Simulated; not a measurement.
## Refining one setting for the (100) slab of AgCl (cut from a parent of space group no. 225; 4 atoms in the cell)

```
CELL_PARAMETERS angstrom
      3.87605     0.00000     0.00000
     -3.87605     3.87605     0.00000
      0.00000     0.00000    14.77270
ATOMIC_POSITIONS crystal
  Ag 0.00000 0.00000 0.59384
  Ag 0.00000 0.50000 0.40615
  Cl 0.00000 0.00000 0.40615
  Cl 0.00000 0.50000 0.59384
```

Level of theory: PBE (plane waves, PAW).

The starting cell comes from a database of computed structures (which also holds hypothetical and non-ambient phases and stackings), without a prior relaxation at this level. The slab is cut from that crystal, and its faces are unrelaxed. Its lattice was rescaled in the plane by a random factor within 2.5 % of one. Spin polarisation is off, though cut faces can carry moments; a gap of a slab can lie between surface states.

Held fixed: kpoints.mp_grid.grid = 12 12 1; hamiltonian.xc = pbe; hamiltonian.pseudopotentials = {kind: paw} (the program's default PAW files); scf.occupations.method = gaussian; scf.occupations.width = 0.2 eV.

ΔF is the free energy per atom less that of the last row (28.0).

```tsv
vacuum between outermost atoms (Å)	ΔF (meV/atom)	largest force (eV/Å)	gap on the mesh (eV)	plane waves	iterations
6.0	-7.1	0.289	1.058	2637	7
8.0	-0.49	0.297	1.149	3181	6
10.0	-0.03	0.298	1.168	3803	6
12.0	0.00	0.298	1.171	4385	7
15.0	0.00	0.298	1.171	5243	7
18.0	0.00	0.298	1.171	6181	7
22.0	0.00	0.298	1.171	7355	7
28.0	0.00	0.298	1.171	9111	7
```

Gap on the mesh within 0.01 eV of the last row: from vacuum between outermost atoms (Å) = 10.0 on; the one before it is off by 0.022 eV. The value it settles on is 1.171 eV at this level of theory and with the other settings as held.

Energy within 1 meV/atom of the last row: from vacuum between outermost atoms (Å) = 8.0 on; the one before it is off by 7.1 meV/atom.

Gaps are taken between levels on the mesh.

Keys are those of the program.
